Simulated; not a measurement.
Consider Se vacancy in monolayer 1H MoSe2, neutral cell. Calculation: PBE, PAW (plane waves to 420 eV).

Settings: 48 host sites, the relaxed PBE lattice, the Γ point alone, smearing 0.01 eV, spin-restricted, no image-charge correction. No zero-point or tunnelling terms. The charge state is imposed; whether it is stable for some Fermi level was not computed. Forms of the defect that were not tried may lie lower.

Image 5 of the converged band (one Se atom jumps into the vacancy from a nearby Se site), 0.50 eV above the start, with the true forces in eV/Å:

```xyz
47
Lattice="13.280 0.000 0.000 -6.640 11.500 0.000 0.000 0.000 20.000" Properties=species:S:1:pos:R:3:forces:R:3 pbc="T T T"
Mo     0.130     1.880    10.036    0.1516   -0.0316    0.1865
Mo    -1.631     4.765    10.014    0.0201   -0.0117    0.0314
Mo    -3.301     7.618     9.993    0.0251    0.0468    0.0295
Mo    -4.854    10.555    10.011   -0.0413   -0.0554   -0.0464
Mo     3.490     1.903     9.876    0.0680   -0.0089    0.0414
Mo     1.677     4.804     9.985    0.0568    0.0038    0.0276
Mo    -0.002     7.688    10.020    0.0341   -0.0141   -0.0115
Mo    -1.669    10.622     9.952    0.1713   -0.0268   -0.0932
Mo     6.577     1.891     9.907    0.0275   -0.0216    0.0155
Mo     4.999     4.793     9.952    0.0171   -0.0092   -0.0105
Mo     3.323     7.697    10.018    0.0108   -0.0134   -0.0080
Mo     1.638    10.582    10.003    0.0010   -0.0142   -0.0341
Mo     9.981     1.923    10.015    0.0225   -0.0068    0.0218
Mo     8.294     4.774     9.995    0.0215    0.0036    0.0113
Mo     6.669     7.693    10.018    0.0068   -0.0272   -0.0138
Mo     5.010    10.579    10.033    0.0282   -0.0381    0.0123
Se     0.061     3.801    11.671    0.0312    0.0518    0.0674
Se    -1.643     6.684    11.678    0.0149    0.0144    0.0062
Se    -3.250     9.525    11.662    0.1051    0.2173   -0.0495
Se     2.255     0.867    11.738   -1.5451    0.3957   -0.3155
Se     3.376     3.797    11.595    0.0793   -0.0031    0.0297
Se     1.667     6.718    11.677    0.0259    0.0127    0.0180
Se    -0.051     9.682    11.663    0.0403   -0.0275   -0.0138
Se     8.217     0.995    11.643   -0.0022   -0.0213   -0.0086
Se     6.588     3.762    11.626    0.0117   -0.0099   -0.0136
Se     4.994     6.703    11.656    0.0125   -0.0100   -0.0121
Se     3.313     9.627    11.679   -0.0099   -0.0107   -0.0138
Se    11.685     0.982    11.694    0.0045   -0.0259    0.0396
Se     9.961     3.831    11.675    0.0071   -0.0063    0.0195
Se     8.301     6.685    11.676    0.0231    0.0149   -0.0015
Se     6.713     9.640    11.673    0.0022   -0.0804    0.0049
Se     1.753     0.963     8.315    0.0495    0.0085    0.0389
Se     0.033     3.792     8.351    0.0411   -0.0512    0.0892
Se    -1.627     6.683     8.341    0.0016   -0.0108    0.0190
Se    -3.272     9.550     8.325    0.0571   -0.0108   -0.0408
Se     5.023     0.928     8.183    0.0800    0.0042   -0.0205
Se     3.328     3.871     8.267    0.0203   -0.0807    0.0376
Se     1.660     6.748     8.348    0.0176   -0.0362   -0.0111
Se    -0.027     9.605     8.345    0.0635   -0.0541   -0.0822
Se     8.316     0.986     8.316    0.0364    0.0051   -0.0041
Se     6.658     3.821     8.284    0.0378   -0.0097    0.0005
Se     4.994     6.767     8.344    0.0064   -0.0177   -0.0215
Se     3.334     9.625     8.364    0.0250   -0.0058   -0.0055
Se    11.683     0.985     8.372    0.0830    0.0003    0.0890
Se     9.976     3.823     8.343    0.0295   -0.0064    0.0179
Se     8.293     6.698     8.333    0.0502    0.0093    0.0086
Se     6.689     9.630     8.376   -0.0206   -0.0309   -0.0316
```
